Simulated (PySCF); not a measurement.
Gas-phase reaction: 2 AlH₂Cl + H₂ → Al₂H₆ + 2 Cl

Method: PySCF energies plus ideal-gas RRHO corrections (1 bar). † marks an energy on the PBE0/def2-TZVP geometry and frequencies; other levels use their own. MP2 freezes the core. 6-31G* has spherical d functions here. Open shells (unrestricted): Cl (multiplicity 2); the rest are closed-shell singlets. Spin-orbit splitting is ignored; it lowers the true energy and changes the entropy of Cl. B3LYP is the form with VWN-RPA correlation. AlH₂Cl, Al₂H₆: computed as isolated molecules; such fragments, hydroxides, amides, oligomers or adducts are transient or little studied in the gas. MP2 isn't extrapolated to the basis-set limit.

| level | ΔH°(298 K), kJ |
|---|---|
| B3LYP/6-31G* | 565 |
| HF/6-31G* | 455 |
| M06-2X/def2-TZVP† | 603 |
| MP2/def2-SVP† | 569 |
| MP2/def2-TZVPP† | … |
| PBE/def2-SVP | … |
| LDA/def2-TZVP† | … |

What belongs in the gaps?


- MP2/def2-TZVPP†, ΔH°(298 K), kJ: 615
- PBE/def2-SVP, ΔH°(298 K), kJ: 586
- LDA/def2-TZVP†, ΔH°(298 K), kJ: 637
